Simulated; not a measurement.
Output of an unnamed-code run (abridged):

```
WARN dft: RAYON_NUM_THREADS=1 ignored (pool sized by the plan → 1); use --threads N
Pseudopotentials: kind: paw
Pseudopotential: Lu, paw, valence charge 25
Pseudopotential: In, paw, valence charge 13
Pseudopotential: Ni, paw, valence charge 18
Crystal: 6 atoms, lattice volume = 82.736 Å³
Basis set: ecut = 420 eV, 1639 PW (Γ), exchange–correlation on 72×72×72 points (8 copies of the dense FFT grid, shifted against one another)
Bands: 66, of which v1, the nominal top of the filled ones, is band 55 counted from 1 (54 counted from 0)
Symmetry: 1 space group operations
Space group: P1 (ITA 1), of the structure as read, at distance tolerance 4.4e-5 Å
k-points: 112 of 216 (time reversal used)
PAW frozen core: Lu, regenerated for the run's functional, and the local potential with it
PAW frozen core: In, regenerated for the run's functional, and the local potential with it
PAW frozen core: Ni, regenerated for the run's functional, and the local potential with it
Initial density: superposition of atomic densities (neutral atoms: chi_scale 0, normalization atom), corrected by the library's trained network
Initial wavefunctions: pseudopotential atomic-orbital guess
Eigensolver: davidson
Functional: x = pbesol(κ = 0.804, μ = 0.12345679012345678), c = pbesol(β = 0.046)
SCF iter   1: F=—  HF=-43358.899607 eV  |F-HF|=—  |Δ(HF+E_count)|=         —  Δρ=2.52e-2  dr2=3.37e-1  ethr=1.77e-3  ⟨swp⟩=5.0  Hψ=30948  notcnv=0  defer=20
all-band conjugate gradients solve this SCF's bands
preconditioner: auto → Kerker (q_TF=auto, 2.861 Å⁻¹)
SCF iter   2: F=—  HF=-43358.859960 eV  |F-HF|=—  |Δ(HF+E_count)|=   3.96e-2  Δρ=7.28e-3  dr2=3.44e-2  ethr=3.06e-4  ⟨swp⟩=2.8  Hψ=15606  notcnv=0  defer=400
SCF iter   3: F=—  HF=-43358.856750 eV  |F-HF|=—  |Δ(HF+E_count)|=   3.21e-3  Δρ=1.82e-3  dr2=3.02e-3  ethr=3.13e-5  ⟨swp⟩=2.0  Hψ=9744  notcnv=0  defer=400
SCF iter   4: F=—  HF=-43358.856460 eV  |F-HF|=—  |Δ(HF+E_count)|=   2.89e-4  Δρ=8.52e-4  dr2=1.03e-3  ethr=2.74e-6  ⟨swp⟩=3.0  Hψ=12425  notcnv=0  defer=400
SCF iter   5: F=—  HF=-43358.856062 eV  |F-HF|=—  |Δ(HF+E_count)|=   3.99e-4  Δρ=3.85e-4  dr2=1.56e-4  ethr=9.35e-7  ⟨swp⟩=3.0  Hψ=12607  notcnv=0  defer=400
SCF iter   6: F=—  HF=-43358.856057 eV  |F-HF|=—  |Δ(HF+E_count)|=   4.94e-6  Δρ=2.33e-4  dr2=4.64e-5  ethr=1.41e-7  ⟨swp⟩=2.3  Hψ=13305  notcnv=0  defer=400
SCF iter   7: F=—  HF=-43358.856026 eV  |F-HF|=—  |Δ(HF+E_count)|=   3.09e-5  Δρ=3.90e-5  dr2=1.04e-6  ethr=4.22e-8  ⟨swp⟩=2.0  Hψ=11632  notcnv=0  defer=400
SCF iter   8: F=—  HF=-43358.856025 eV  |F-HF|=—  |Δ(HF+E_count)|=   4.06e-7  Δρ=2.18e-5  dr2=2.99e-7  ethr=9.50e-10  ⟨swp⟩=3.2  Hψ=18029  notcnv=0  defer=400
SCF iter   9: F=-43358.856025 eV  HF=-43358.856025 eV  |F-HF|=1.81e-8  |Δ(HF+E_count)|=   4.79e-8  Δρ=4.07e-6  dr2=1.23e-8  ethr=9.09e-11  ⟨swp⟩=11.9  Hψ=43490  notcnv=0
SCF 1 converged in 9 iterations: F = -43358.856025 eV  dr2 = 1.23e-8
SCF converged after 9 iterations
Free energy (F): -43358.856025 eV
Harris-Foulkes:  -43358.856025 eV  (|F-HF|=1.81e-8)
Internal energy: -43358.824447 eV  (E = F + TS)
E sigma→0 (E₀):  -43358.840236 eV
Entropy (-TS):   -0.031579 eV (-5.263 meV/atom)
Fermi energy:    17.762136 eV
--- Per-component energies (eV) ---
  E_band       = -966.270678
  E_kinetic    = 1809.362854
  E_local      = -21834.130843  (includes V_loc(G=0)·N_el)
  E_nonlocal   = 3498.938873
  E_hartree    = 9210.015766
  E_xc         = -773.382194
  E_vxc        = -802.051350  (∫ρ·V_xc dr)
  E_paw        = -17724.477908  (= ΣΔE_a)
  E_vpaw       = -2058.427492  (= ΣTr[D̂ρ^β])
  E_aug_tail   = 0.002022  (compensation charges beyond the density's cutoff)
  E_ewald      = -17547.370243
  E_core_change = 2.217226  (= ΣΔE_core)
  E_smearing   = -0.031579  (= −TS)
  E_closure    = 0.000000  (closes the sum)
  Σ components = -43358.856025   (vs F -43358.856025, Δ=0.00e0)
--- Forces (eV/Å), atoms counted from 1 ---
  atom   1  Lu     0.93334770     0.74912441     0.66041310
  atom   2  In    -0.83375125    -1.60656633    -0.07757541
  atom   3  Ni    -0.48085073     0.24874119    -0.77367895
  atom   4  Ni    -0.29281857    -0.09680799     0.41648886
  atom   5  Ni     1.27500018    -0.39975668     0.09959245
  atom   6  Ni    -0.60088177     1.10528937    -0.32518530
  max |Σ_I F_I| component: 5.47e-5 eV/Å
--- Stress (GPa, compression-positive) ---
        1.903543      -0.363214      -2.312167
       -0.363214       1.693998      -1.698436
       -2.312168      -1.698435       0.909901
  P = ⅓ Tr σ = 1.5025 GPa (15.025 kbar)
  The stress holds the Pulay correction. Without it, at fixed plane waves, as pw.x and ABINIT print it: P = 1.4351 GPa
--- Band table (eV; the first three rows and the last of 112) ---
  k-point 0: bands = ["-84.9746", "-84.9099", "-84.8879", "-84.8555", "-45.6696", "-45.5610", "-45.5461", "-45.5253", "-45.4680", "-45.4614", "-45.4300", "-45.4144", "-45.3871", "-45.3628", "-45.3455", "-45.3072", "-37.6830", "-8.5332", "-8.4923", [...]
  k-point 1: bands = ["-84.9744", "-84.9096", "-84.8879", "-84.8560", "-45.6630", "-45.5595", "-45.5448", "-45.5210", "-45.4661", "-45.4601", "-45.4300", "-45.4147", "-45.3927", "-45.3685", "-45.3466", "-45.3118", "-37.6828", "-8.5374", "-8.4918", [...]
  k-point 2: bands = ["-84.9741", "-84.9089", "-84.8877", "-84.8571", "-45.6492", "-45.5567", "-45.5415", "-45.5092", "-45.4649", "-45.4554", "-45.4300", "-45.4161", "-45.4064", "-45.3826", "-45.3445", "-45.3230", "-37.6825", "-8.5456", "-8.4907", [...]
  k-point 111: bands = ["-84.9723", "-84.9121", "-84.8878", "-84.8557", "-45.6222", "-45.5637", "-45.5259", "-45.4964", "-45.4712", "-45.4698", "-45.4636", "-45.4361", "-45.4137", "-45.3639", "-45.3462", "-45.3073", "-37.6824", "-8.5347", "-8.4925", [...]
```

The structure:

```
CELL_PARAMETERS angstrom
      0.00000     3.45851     3.45851
      3.45851     0.00000     3.45851
      3.45851     3.45851     0.00000
ATOMIC_POSITIONS crystal
  Lu 0.48915 0.48216 0.49888
  In 0.76005 0.74442 0.79540
  Ni 0.62778 0.13549 0.11909
  Ni 0.11297 0.12184 0.62617
  Ni 0.15720 0.61231 0.10261
  Ni 0.10285 0.15378 0.10784
```

### Question
Write an input that gives this output.

### Answer
Other spellings and defaults could give the same log, and not every line can be read from it. The input that was run (DFT, PBEsol, plane waves, default PAW files made with PBE):

Input for the unnamed code:
```yaml
crystal:
  lattice:
    - [0.00000000, 3.45850500, 3.45850500]
    - [3.45850500, 0.00000000, 3.45850500]
    - [3.45850500, 3.45850500, 0.00000000]
  atoms:
    - { symbol: Lu, position_ang: [3.39292483, 3.41711361, 3.35926666] }
    - { symbol: In, position_ang: [5.32549246, 5.37953852, 5.20321356] }
    - { symbol: Ni, position_ang: [0.88048004, 2.58305017, 2.63978349] }
    - { symbol: Ni, position_ang: [2.58699287, 2.55632284, 0.81211231] }
    - { symbol: Ni, position_ang: [2.47257169, 0.89858185, 2.66136456] }
    - { symbol: Ni, position_ang: [0.90481062, 0.72866550, 0.88753193] }
basis:
  ecutwfc: 420.0
kpoints:
  mp_grid: { grid: [6, 6, 6] }
hamiltonian:
  xc: pbesol
  pseudopotentials: { kind: paw }
scf:
  occupations: { method: fermi_dirac, width: 0.05 }
output:
  forces: true
  eigenvalues: true
  stress: true
```

The starting cell comes from a database of computed structures (which also holds hypothetical and non-ambient phases and stackings), without a prior relaxation at this level. Its atoms were displaced at random from the sites of space group no. 216. Spin-orbit coupling is off. Spin polarisation is off. Forces in this geometry exceed 1 eV/Å. The unnamed code's pressure includes its estimate of the finite-basis (Pulay) stress.

The unnamed code is a first-principles code.
